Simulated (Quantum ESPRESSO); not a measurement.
# 4H-SiC(11-20), H on both faces: a series in the number of layers, part 6 of 11

Aim: how the results for 4H-SiC(11-20), H on both faces change with the number of layers.

Quantum ESPRESSO 7.5; plane-wave DFT, PBE, GBRV ultrasoft pseudopotentials.

So far. Step 4 (Relaxation with pw.x, 2 layers): The relaxation lowers the energy by 8 meV an atom. Step 8 (Potential by pp.x, 2 layers): The slope in the vacuum is 0.100 eV/Å for an applied 0.10 V/Å, as it should be.

**10. Band structure, 2 layers**

Bands along a path place the edges.

File m0.bands.in:

```
&control
  prefix = 'm0.bands'
  outdir = './out'
  pseudo_dir = './pseudo'
  calculation = 'bands'
  tefield = .true.
  dipfield = .true.
/
&system
  ibrav = 0
  nat = 32
  ntyp = 3
  ecutwfc = 40
  ecutrho = 200
  occupations = 'smearing'
  smearing = 'fd'
  degauss = 0.002
  edir = 3
  emaxpos = 0.97
  eopreg = 0.04
  eamp = 0.0
  nbnd = 46
/
&electrons
  conv_thr = 1e-07
  mixing_beta = 0.4
  electron_maxstep = 120
  mixing_mode = 'local-TF'
/
ATOMIC_SPECIES
  H   1.0080  h_pbe_v1.4.uspp.F.UPF
  Si  28.0850  si_pbe_v1.uspp.F.UPF
  C   12.0110  c_pbe_v1.2.uspp.F.UPF
CELL_PARAMETERS angstrom
  5.35750969300000 0.00000000000000 0.00000000000000
  0.00000000000000 10.12656324000000 0.00000000000000
  0.00000000000000 0.00000000000000 19.93839534445025
ATOMIC_POSITIONS crystal
  H   0.875897774600 0.955708879400 0.398385970800
  H   0.460219908100 0.204718972700 0.398865581200
  H   0.790768892000 0.455708879400 0.398385970800
  H   0.206446758600 0.704718972700 0.398865581200
  H   0.907137578300 0.223359239100 0.418124069000
  H   0.239015105500 0.470636227400 0.418275328700
  H   0.759529088300 0.723359239100 0.418124069000
  H   0.427651561200 0.970636227400 0.418275328700
  Si  0.002838110400 0.000815683100 0.461448706300
  Si  0.331704524200 0.250615630900 0.461684491800
  Si  0.663828556300 0.500815683100 0.461448706300
  Si  0.334962142400 0.750615630900 0.461684491800
  C   0.004742077800 0.186157430900 0.463203377200
  C   0.337813052700 0.434907418900 0.463612226200
  C   0.661924588900 0.686157430900 0.463203377200
  C   0.328853613900 0.934907418900 0.463612226200
  Si  0.502838110400 0.000815683100 0.538551293600
  Si  0.831704524200 0.250615630900 0.538315508200
  Si  0.163828556300 0.500815683100 0.538551293600
  Si  0.834962142400 0.750615630900 0.538315508200
  C   0.504742077800 0.186157430900 0.536796622700
  C   0.837813052700 0.434907418900 0.536387773800
  C   0.161924588900 0.686157430900 0.536796622700
  C   0.828853613900 0.934907418900 0.536387773800
  H   0.407137578300 0.223359239100 0.581875930900
  H   0.739015105500 0.470636227400 0.581724671300
  H   0.259529088300 0.723359239100 0.581875931000
  H   0.927651561200 0.970636227400 0.581724671300
  H   0.375897774600 0.955708879400 0.601614029200
  H   0.960219908100 0.204718972700 0.601134418800
  H   0.290768892000 0.455708879400 0.601614029200
  H   0.706446758600 0.704718972700 0.601134418800
K_POINTS crystal_b
5
  0.0000000000 0.0000000000 0.0000000000 10
  0.5000000000 0.0000000000 0.0000000000 10
  0.5000000000 0.5000000000 0.0000000000 10
  0.0000000000 0.5000000000 0.0000000000 10
  0.0000000000 0.0000000000 0.0000000000 1
```

Started as:

```
$ cp -r out/m0.f0.save out/m0.bands.save
$ cp out/m0.f0.xml out/m0.bands.xml
$ OMP_NUM_THREADS=1 mpirun -n 4 pw.x -nk 4 -in m0.bands.in > m0.bands.out
```

The program printed:

```text
[banner, memory and clock lines left out]
Program PWSCF v.7.5 starts

          URL

     Presently no symmetry can be used with electric field

     Atomic positions and unit cell read from directory:
     ./out/m0.bands.save/

     G-vector sticks info

     bravais-lattice index     =            0
     lattice parameter (alat)  =      10.1242  a.u.
     unit-cell volume          =    7299.8149 (a.u.)^3
     number of atoms/cell      =           32
     number of atomic types    =            3
     number of electrons       =        80.00
     number of Kohn-Sham states=           46
     kinetic-energy cutoff     =      40.0000  Ry
     charge density cutoff     =     200.0000  Ry
     Exchange-correlation= SLA  PW   PBE  PBE
                           (   1   4   3   4   0   0   0)

     celldm(1)=  10.124226  celldm(2)=   0.000000  celldm(3)=   0.000000
     celldm(4)=   0.000000  celldm(5)=   0.000000  celldm(6)=   0.000000

     crystal axes: (cart. coord. in units of alat)
               a(1) = (   1.000000   0.000000   0.000000 )
               a(2) = (   0.000000   1.890162   0.000000 )
               a(3) = (   0.000000   0.000000   3.721579 )

     reciprocal axes: (cart. coord. in units 2 pi/alat)
               b(1) = (  1.000000  0.000000  0.000000 )
               b(2) = (  0.000000  0.529055  0.000000 )
               b(3) = (  0.000000  0.000000  0.268703 )

     PseudoPot. # 1 for H  read from file:
     ./pseudo/h_pbe_v1.4.uspp.F.UPF
     Pseudo is Ultrasoft, Zval =  1.0
     Generated by new atomic code, or converted to UPF format
     Using radial grid of  615 points,  2 beta functions with:
                l(1) =   0
                l(2) =   0
     Q(r) pseudized with  8 coefficients,  rinner =    0.700

     PseudoPot. # 2 for Si read from file:
     ./pseudo/si_pbe_v1.uspp.F.UPF
     Pseudo is Ultrasoft + core correction, Zval =  4.0
     Generated by new atomic code, or converted to UPF format
     Using radial grid of  899 points,  6 beta functions with:
                l(1) =   0
                l(2) =   0
                l(3) =   1
                l(4) =   1
                l(5) =   2
                l(6) =   2
     Q(r) pseudized with  8 coefficients,  rinner =    0.900   0.900   0.900
                                                       0.900   0.900

     PseudoPot. # 3 for C  read from file:
     ./pseudo/c_pbe_v1.2.uspp.F.UPF
     Pseudo is Ultrasoft + core correction, Zval =  4.0
     Generated by new atomic code, or converted to UPF format
     Using radial grid of  721 points,  4 beta functions with:
                l(1) =   0
                l(2) =   0
                l(3) =   1
                l(4) =   1
     Q(r) pseudized with  8 coefficients,  rinner =    1.100   1.100   1.100

     atomic species   valence    mass     pseudopotential
     H                 1.00     1.00800     H ( 1.00)
     Si                4.00    28.08500     Si( 1.00)
     C                 4.00    12.01100     C ( 1.00)

     No symmetry found

   Cartesian axes

     site n.     atom                  positions (alat units)
         1        H      tau(   1) = (   0.8758978   1.8064450   1.4826248  )
         2        H      tau(   2) = (   0.4602199   0.3869521   1.4844098  )
         3        H      tau(   3) = (   0.7907689   0.8613638   1.4826248  )
         4        H      tau(   4) = (   0.2064468   1.3320333   1.4844098  )
         5        H      tau(   5) = (   0.9071376   0.4221852   1.5560817  )
         6        H      tau(   6) = (   0.2390151   0.8895789   1.5566447  )
         7        H      tau(   7) = (   0.7595291   1.3672664   1.5560817  )
         8        H      tau(   8) = (   0.4276516   1.8346601   1.5566447  )
         9        Si     tau(   9) = (   0.0028381   0.0015418   1.7173178  )
        10        Si     tau(  10) = (   0.3317045   0.4737042   1.7181953  )
        11        Si     tau(  11) = (   0.6638286   0.9466230   1.7173178  )
        12        Si     tau(  12) = (   0.3349621   1.4187854   1.7181953  )
        13        C      tau(  13) = (   0.0047421   0.3518678   1.7238479  )
        14        C      tau(  14) = (   0.3378131   0.8220456   1.7253695  )
        15        C      tau(  15) = (   0.6619246   1.2969490   1.7238479  )
        16        C      tau(  16) = (   0.3288536   1.7671268   1.7253695  )
        17        Si     tau(  17) = (   0.5028381   0.0015418   2.0042612  )
        18        Si     tau(  18) = (   0.8317045   0.4737042   2.0033837  )
        19        Si     tau(  19) = (   0.1638286   0.9466230   2.0042612  )
        20        Si     tau(  20) = (   0.8349621   1.4187854   2.0033837  )
        21        C      tau(  21) = (   0.5047421   0.3518678   1.9977310  )
        22        C      tau(  22) = (   0.8378131   0.8220456   1.9962095  )
        23        C      tau(  23) = (   0.1619246   1.2969490   1.9977310  )
        24        C      tau(  24) = (   0.8288536   1.7671268   1.9962095  )
        25        H      tau(  25) = (   0.4071376   0.4221852   2.1654972  )
        26        H      tau(  26) = (   0.7390151   0.8895789   2.1649343  )
        27        H      tau(  27) = (   0.2595291   1.3672664   2.1654972  )
        28        H      tau(  28) = (   0.9276516   1.8346601   2.1649343  )
        29        H      tau(  29) = (   0.3758978   1.8064450   2.2389541  )
        30        H      tau(  30) = (   0.9602199   0.3869521   2.2371692  )
        31        H      tau(  31) = (   0.2907689   0.8613638   2.2389541  )
        32        H      tau(  32) = (   0.7064468   1.3320333   2.2371692  )

     number of k points=    41  Fermi-Dirac smearing, width (Ry)=  0.0020
                       cart. coord. in units 2pi/alat
        k(    1) = (   0.0000000   0.0000000   0.0000000), wk =   0.0487805
        k(    2) = (   0.0500000   0.0000000   0.0000000), wk =   0.0487805
        k(    3) = (   0.1000000   0.0000000   0.0000000), wk =   0.0487805
        k(    4) = (   0.1500000   0.0000000   0.0000000), wk =   0.0487805
        k(    5) = (   0.2000000   0.0000000   0.0000000), wk =   0.0487805
        k(    6) = (   0.2500000   0.0000000   0.0000000), wk =   0.0487805
        k(    7) = (   0.3000000   0.0000000   0.0000000), wk =   0.0487805
        k(    8) = (   0.3500000   0.0000000   0.0000000), wk =   0.0487805
        k(    9) = (   0.4000000   0.0000000   0.0000000), wk =   0.0487805
        k(   10) = (   0.4500000   0.0000000   0.0000000), wk =   0.0487805
        k(   11) = (   0.5000000   0.0000000   0.0000000), wk =   0.0487805
        k(   12) = (   0.5000000   0.0264528   0.0000000), wk =   0.0487805
[...]
-4.5595  -4.5595  -4.1681  -4.1681  -4.1441  -4.1441  -3.7658  -3.7658
     1.5426   1.5426   1.5735   1.5735   2.1689   2.1689

          k = 0.2500 0.2645 0.0000 ( 31174 PWs)   bands (ev):

   -16.1724 -16.1724 -14.6944 -14.6944 -14.3655 -14.3655 -13.7552 -13.7552
   -10.2202 -10.2202  -9.7721  -9.7721  -9.7114  -9.7114  -8.5921  -8.5921
    -7.6825  -7.6825  -7.4231  -7.4231  -6.9501  -6.9501  -6.8538  -6.8538
    -6.0160  -6.0160  -5.6023  -5.6023  -5.4422  -5.4422  -5.0924  -5.0924
    -4.5787  -4.5787  -4.1723  -4.1723  -4.1437  -4.1437  -3.7103  -3.7103
     1.4289   1.4289   1.6812   1.6812   2.1035   2.1035

          k = 0.2000 0.2645 0.0000 ( 31138 PWs)   bands (ev):

   -16.2512 -16.2512 -14.5259 -14.5259 -14.4189 -14.4189 -13.7512 -13.7512
   -10.1558 -10.1558  -9.7720  -9.7720  -9.6842  -9.6842  -8.4917  -8.4917
    -7.8879  -7.8879  -7.4449  -7.4449  -7.0414  -7.0414  -6.9831  -6.9831
    -5.9038  -5.9038  -5.6171  -5.6171  -5.3948  -5.3948  -5.1181  -5.1181
    -4.6278  -4.6278  -4.1733  -4.1733  -4.1529  -4.1529  -3.6625  -3.6625
     1.3341   1.3341   1.8382   1.8382   2.0154   2.0154

          k = 0.1500 0.2645 0.0000 ( 31150 PWs)   bands (ev):

   -16.3131 -16.3131 -14.4619 -14.4619 -14.3685 -14.3685 -13.7663 -13.7663
   -10.0884 -10.0884  -9.8130  -9.8130  -9.6113  -9.6113  -8.4060  -8.4060
    -8.0623  -8.0623  -7.4570  -7.4570  -7.2353  -7.2353  -7.0044  -7.0044
    -5.7770  -5.7770  -5.6301  -5.6301  -5.3478  -5.3478  -5.1573  -5.1573
    -4.6919  -4.6919  -4.2201  -4.2201  -4.1246  -4.1246  -3.6251  -3.6251
     1.2604   1.2604   1.9251   1.9251   1.9966   1.9966

          k = 0.1000 0.2645 0.0000 ( 31168 PWs)   bands (ev):

   -16.3576 -16.3576 -14.4933 -14.4933 -14.2283 -14.2283 -13.7999 -13.7999
   -10.0349 -10.0349  -9.8305  -9.8305  -9.5573  -9.5573  -8.3395  -8.3395
    -8.1925  -8.1925  -7.4614  -7.4614  -7.4039  -7.4039  -7.0180  -7.0180
    -5.6485  -5.6485  -5.6380  -5.6380  -5.3247  -5.3247  -5.1971  -5.1971
    -4.7529  -4.7529  -4.2696  -4.2696  -4.0987  -4.0987  -3.5986  -3.5986
     1.2084   1.2084   1.8495   1.8495   2.0776   2.0776

          k = 0.0500 0.2645 0.0000 ( 31176 PWs)   bands (ev):

   -16.3844 -16.3844 -14.5124 -14.5124 -14.1158 -14.1158 -13.8464 -13.8464
   -10.0072 -10.0072  -9.8278  -9.8278  -9.5244  -9.5244  -8.2969  -8.2969
    -8.2714  -8.2714  -7.5198  -7.5198  -7.4613  -7.4613  -7.0265  -7.0265
    -5.6415  -5.6415  -5.5318  -5.5318  -5.3402  -5.3402  -5.2258  -5.2258
    -4.7948  -4.7948  -4.3072  -4.3072  -4.0815  -4.0815  -3.5829  -3.5829
     1.1775   1.1775   1.8000   1.8000   2.0903   2.0903

          k = 0.0000 0.2645 0.0000 ( 31226 PWs)   bands (ev):

   -16.3934 -16.3934 -14.5188 -14.5188 -14.0635 -14.0635 -13.8763 -13.8763
   -10.0002 -10.0002  -9.8229  -9.8229  -9.5134  -9.5134  -8.2976  -8.2976
    -8.2822  -8.2822  -7.5615  -7.5615  -7.4606  -7.4606  -7.0296  -7.0296
    -5.6424  -5.6424  -5.4648  -5.4648  -5.3722  -5.3722  -5.2362  -5.2362
    -4.8092  -4.8092  -4.3212  -4.3212  -4.0755  -4.0755  -3.5777  -3.5777
     1.1672   1.1672   1.7828   1.7828   2.0895   2.0895

          k = 0.0000 0.2381 0.0000 ( 31188 PWs)   bands (ev):

   -16.4445 -16.3370 -14.6302 -14.4104 -14.0801 -14.0464 -13.8770 -13.8757
   -10.0041  -9.9968  -9.9015  -9.7386  -9.5892  -9.4379  -8.3180  -8.3118
    -8.2937  -8.2570  -7.5793  -7.5786  -7.5224  -7.3370  -7.0435  -7.0091
    -5.6961  -5.5875  -5.5379  -5.4706  -5.4227  -5.2775  -5.2492  -5.1940
    -4.8269  -4.7957  -4.3365  -4.3185  -4.1045  -4.0465  -3.6304  -3.5256
     1.1268   1.2139   1.7605   1.8254   2.0375   2.1452

          k = 0.0000 0.2116 0.0000 ( 31184 PWs)   bands (ev):

   -16.4905 -16.2757 -14.7433 -14.3063 -14.0959 -14.0293 -13.8780 -13.8753
   -10.0188  -9.9921  -9.9627  -9.6646  -9.6522  -9.3634  -8.3508  -8.3458
    -8.3069  -8.2362  -7.6877  -7.5755  -7.4663  -7.2129  -7.0521  -6.9803
    -5.7457  -5.6684  -5.5335  -5.4885  -5.4176  -5.3169  -5.1522  -5.1260
    -4.8500  -4.7844  -4.3585  -4.3356  -4.1321  -4.0184  -3.6774  -3.4787
     1.0915   1.2673   1.7597   1.8858   1.9898   2.2041

          k = 0.0000 0.1852 0.0000 ( 31210 PWs)   bands (ev):

   -16.5312 -16.2093 -14.8571 -14.2079 -14.1106 -14.0124 -13.8792 -13.8749
   -10.0688  -9.9862  -9.9807  -9.7381  -9.5658  -9.2906  -8.3910  -8.3838
    -8.3337  -8.2195  -7.7860  -7.5538  -7.3985  -7.0979  -7.0563  -6.9382
    -5.8008  -5.7871  -5.5125  -5.4823  -5.4075  -5.3534  -5.1121  -5.0149
    -4.8787  -4.7718  -4.3830  -4.3794  -4.1569  -3.9921  -3.7123  -3.4393
     1.0605   1.3274   1.7807   1.9467   1.9615   2.2653

          k = 0.0000 0.1587 0.0000 ( 31188 PWs)   bands (ev):

   -16.5666 -16.1381 -14.9708 -14.1240 -14.1170 -13.9963 -13.8806 -13.8747
   -10.1287  -9.9805  -9.9793  -9.8081  -9.4821  -9.2196  -8.4338  -8.4255
    -8.3685  -8.2065  -7.8722  -7.5203  -7.3244  -7.0571  -7.0074  -6.8749
    -5.9278  -5.8145  -5.5417  -5.4354  -5.3955  -5.3861  -5.0750  -4.9250
    -4.9126  -4.7520  -4.4524  -4.4067  -4.1769  -3.9682  -3.7321  -3.4082
     1.0331   1.3927   1.8223   1.9086   2.0488   2.3278

          k = 0.0000 0.1323 0.0000 ( 31175 PWs)   bands (ev):

   -16.5966 -16.0622 -15.0837 -14.1357 -14.0354 -13.9812 -13.8824 -13.8746
   -10.1832  -9.9766  -9.9718  -9.8728  -9.4038  -9.1511  -8.4756  -8.4700
    -8.4058  -8.1970  -7.9453  -7.4812  -7.2492  -7.0555  -6.9444  -6.7967
    -6.0452  -5.8205  -5.5752  -5.4139  -5.3939  -5.3815  -5.0420  -4.9506
    -4.8658  -4.7182  -4.5521  -4.4277  -4.1903  -3.9473  -3.7385  -3.3853
     1.0092   1.4603   1.8758   1.8816   2.1418   2.3899

          k = 0.0000 0.1058 0.0000 ( 31179 PWs)   bands (ev):

   -16.6212 -15.9817 -15.1951 -14.1455 -13.9676 -13.9650 -13.8845 -13.8745
   -10.2295  -9.9716  -9.9643  -9.9299  -9.3337  -9.0858  -8.5164  -8.5135
    -8.4411  -8.1904  -8.0048  -7.4420  -7.1774  -7.0526  -6.8939  -6.7294
    -6.1491  -5.7975  -5.6107  -5.4356  -5.3653  -5.3588  -5.0144  -4.9906
    -4.8349  -4.6757  -4.6721  -4.4446  -4.1955  -3.9296  -3.7363  -3.3694
     0.9891   1.5262   1.8487   1.9539   2.2267   2.4496

          k = 0.0000 0.0794 0.0000 ( 31169 PWs)   bands (ev):

   -16.6403 -15.8968 -15.3044 -14.1534 -13.9559 -13.9078 -13.8868 -13.8744
   -10.2665  -9.9773  -9.9667  -9.9575  -9.2750  -9.0249  -8.5630  -8.5452
    -8.4712  -8.1864  -8.0505  -7.4067  -7.1140  -7.0491  -6.8471  -6.6894
    -6.2357  -5.7435  -5.6451  -5.4486  -5.3472  -5.3309  -5.0302  -4.9927
    -4.8186  -4.8049  -4.6391  -4.4571  -4.1930  -3.9156  -3.7301  -3.3592
     0.9730   1.5849   1.8273   2.0323   2.2737   2.5015

          k = 0.0000 0.0529 0.0000 ( 31159 PWs)   bands (ev):

   -16.6540 -15.8077 -15.4111 -14.1591 -13.9466 -13.8891 -13.8744 -13.8654
   -10.2934 -10.0129  -9.9626  -9.9520  -9.2306  -8.9713  -8.6066  -8.5691
    -8.4939  -8.1846  -8.0824  -7.3790  -7.0638  -7.0460  -6.8019  -6.6790
    -6.3011  -5.6744  -5.6704  -5.4468  -5.3289  -5.3106  -5.0657  -4.9774
    -4.9411  -4.8090  -4.6149  -4.4652  -4.1859  -3.9055  -3.7234  -3.3532
     0.9612   1.6307   1.8120   2.1069   2.2774   2.5056

          k = 0.0000 0.0265 0.0000 ( 31155 PWs)   bands (ev):

   -16.6623 -15.7150 -15.5145 -14.1625 -13.9405 -13.8910 -13.8743 -13.8394
   -10.3097 -10.0351  -9.9598  -9.9485  -9.2029  -8.9313  -8.6408  -8.5839
    -8.5079  -8.1842  -8.1009  -7.3612  -7.0439  -7.0314  -6.7593  -6.6918
    -6.3420  -5.6942  -5.6094  -5.4188  -5.3140  -5.2984  -5.0917  -5.0642
    -4.9683  -4.8034  -4.6022  -4.4697  -4.1788  -3.8993  -3.7185  -3.3502
     0.9541   1.6591   1.8027   2.1634   2.2724   2.4975

          k = 0.0000 0.0000 0.0000 ( 31145 PWs)   bands (ev):

   -16.6650 -15.6327 -15.6003 -14.1637 -13.9384 -13.8917 -13.8743 -13.8306
   -10.3151 -10.0426  -9.9589  -9.9473  -9.1935  -8.9155  -8.6546  -8.5889
    -8.5126  -8.1843  -8.1068  -7.3550  -7.0432  -7.0201  -6.7270  -6.7149
    -6.3559  -5.7012  -5.5887  -5.3893  -5.3079  -5.2943  -5.1252  -5.1015
    -4.9653  -4.8016  -4.5984  -4.4711  -4.1759  -3.8972  -3.7168  -3.3493
     0.9517   1.6686   1.7996   2.1850   2.2708   2.4948

     XML data file, pseudopotentials, collected wavefunctions

                                        0.00s GPU  (     889 calls)
[key lines of the parts left out:]
Dipole field          0.0000 Ry au,
```

It took 16 min on 4 MPI ranks of Arm Neoverse N1, shared host; peak memory 1.6 GiB; 63 min of CPU time.

Read from the output:

```
dipole along the normal              : 2.08e-5 e·Å
valence top, on the run's zero       : -3.349 eV
conduction bottom, on the run's zero : 0.9517 eV
gap by band count                    : 4.301 eV
```

Band numbers count within the set of bands kept for display. Electronic bands along the path, in eV, zero at the highest filled level of the SCF mesh; v1 is the highest filled band, c1 the lowest empty one:

| point | v4 | v3 | v2 | v1 | c1 | c2 | c3 | c4 |
| --- | --- | --- | --- | --- | --- | --- | --- | --- |
| Γ | -0.83 | -0.55 | -0.37 | 0.00 | 4.30 | 5.02 | 5.15 | 5.53 |
| halfway | -0.98 | -0.68 | -0.33 | -0.13 | 4.56 | 4.90 | 4.97 | 5.23 |
| X | -0.76 | -0.76 | -0.52 | -0.52 | 4.84 | 4.84 | 4.98 | 4.98 |
| halfway | -0.88 | -0.88 | -0.51 | -0.51 | 4.88 | 4.88 | 5.12 | 5.12 |
| S | -0.63 | -0.63 | -0.63 | -0.63 | 5.10 | 5.10 | 5.10 | 5.10 |
| halfway | -0.79 | -0.79 | -0.36 | -0.36 | 4.78 | 4.78 | 5.03 | 5.03 |
| Y | -0.73 | -0.73 | -0.23 | -0.23 | 4.52 | 4.52 | 5.13 | 5.13 |
| halfway | -0.84 | -0.60 | -0.39 | -0.04 | 4.36 | 4.81 | 5.23 | 5.23 |
| Γ | -0.83 | -0.55 | -0.37 | 0.00 | 4.30 | 5.02 | 5.15 | 5.53 |

Along this path the valence top lies at Γ and the conduction bottom at Γ.

(Part 6 of 11 ends here.)

[Logs are printed without paths, hosts, clocks, repeated set-up lines and the standing remarks that a program may print on its own settings, such as how far it seeks lower states.]

[Hosts, paths, dates, database ids (printed as entryN), source tags and the programs' standing remarks are cut or masked in the printed files.]

[Maps of the electrostatic potential energy from the unnamed code leave out the sawtooth potential of an applied field or a dipole correction, so their vacuum need not be flat; planar profiles and work functions include it.]
